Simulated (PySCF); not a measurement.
Gas-phase reaction: 2 Al(CH3)3 + 2 N → 2 AlH + 2 CH3NH2 + C4H6 (butadiene)

Computed with PySCF and rigid-rotor harmonic-oscillator thermochemistry at 1 bar. † marks an energy on the PBE0/def2-TZVP geometry and frequencies; other levels use their own. MP2 and CCSD(T) freeze the core. 6-31G* has spherical d functions here. Open shells (unrestricted): N (multiplicity 4); the rest are closed-shell singlets. Methyl groups turn as free rotors in Al(CH3)3. MP2 isn't extrapolated to the basis-set limit; its ΔH°(298 K) is -178.8 kJ in def2-SVP and -207.8 kJ in def2-TZVPP. CCSD(T) isn't extrapolated to the basis-set limit. The harmonic model lacks anharmonicity and excited electronic states, which grow with temperature; levels with a mode under 35 cm⁻¹ are left out. Internal rotation in CH3NH2, C4H6 (butadiene) is treated as a harmonic vibration of one conformer, which makes the entropy rough.

ΔH° and ΔS° at 298 K: BLYP/def2-TZVP† -367 kJ, 130 J/K; CCSD(T)/def2-SVP† -204 kJ, 130 J/K; HF/6-31G* 202 kJ, 134 J/K; HF/def2-TZVP† 167 kJ, 130 J/K; MP2/def2-SVP† -179 kJ, 130 J/K.

Q: With the heat capacities included, give log10 K (1 bar) at 500, 800, 1400, 1600, 2000 K from BLYP/def2-TZVP†, CCSD(T)/def2-SVP†, HF/6-31G*, HF/def2-TZVP†, MP2/def2-SVP†.

A: 
| T (K) | BLYP/def2-TZVP† | CCSD(T)/def2-SVP† | HF/6-31G* | HF/def2-TZVP† | MP2/def2-SVP† |
|---|---|---|---|---|---|
| 500 | 44.9 | 27.9 | -14.3 | -10.9 | 25.3 |
| 800 | 30.1 | 19.5 | -6.8 | -4.8 | 17.8 |
| 1400 | 19.3 | 13.2 | -1.7 | -0.6 | 12.3 |
| 1600 | 17.5 | 12.2 | -0.9 | 0.0 | 11.3 |
| 2000 | 14.9 | 10.6 | 0.2 | 0.9 | 10.0 |
